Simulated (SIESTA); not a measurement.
Band structure of LaPd (P1, 4 atoms in the cell).

```xyz
4
Lattice="1.9930 -5.5171 0.0000 1.9930 5.5171 0.0000 0.0000 0.0000 4.6583" Properties=species:S:1:pos:R:3 pbc="T T T"
La     1.9582    -4.0224     3.5105
La     1.9922     4.0027     1.1365
Pd     2.0221    -0.9961     3.4830
Pd     1.9993     1.0158     1.1867
```

Computed with GGA PBEsol, numerical atomic orbitals DZP, PseudoDojo PBEsol standard norm-conserving potentials (rewritten from UPF to PSML) (SIESTA).

Settings: XC.functional = GGA; XC.authors = PBEsol; potentials = PseudoDojo PBEsol standard; PAO.BasisSize = DZP; PAO.EnergyShift = 0.005 Ry; MeshCutoff = 400 Ry; kgrid.MonkhorstPack = 5 5 4; OccupationFunction = MP; OccupationMPOrder = 0; ElectronicTemperature = 0.05 eV; MaxSCFIterations = 150; SCF.Mixer.Method = Broyden; SCF.Mixer.Weight = 0.2; SCF.Mixer.History = 6.

The starting cell comes from a database of computed structures (which also holds hypothetical and non-ambient phases and stackings), without a prior relaxation at this level. Its atoms were displaced at random from the sites of space group no. 63. Spin polarisation is off. Values carry the incompleteness of an atom-centred basis.

Levels in eV from the Fermi level, bands 26 to 31:
```tsv
point	26	27	28	29	30	31
Γ	-2.64	-2.30	-1.97	0.88	1.05	1.61
X	-2.50	-2.12	-0.90	-0.87	-0.70	0.28
S	-2.47	-1.90	-1.71	-0.71	-0.53	0.53
R	-2.45	-1.89	-1.86	0.70	0.74	0.88
A	-2.54	-1.77	-1.74	0.11	0.12	1.02
Z	-2.66	-1.97	-1.94	-0.07	-0.03	0.81
Y	-2.53	-2.39	-2.22	0.29	0.81	1.06
X1	-2.50	-2.12	-0.90	-0.87	-0.70	0.28
A1	-2.54	-1.77	-1.74	0.11	0.12	1.02
T	-2.67	-2.34	-2.31	-0.32	-0.25	1.34
```

Bands cross the Fermi level along this path, so the cell is metallic at this level.

Higher empty bands are left out: an atom-centred basis made for the valence describes them poorly.
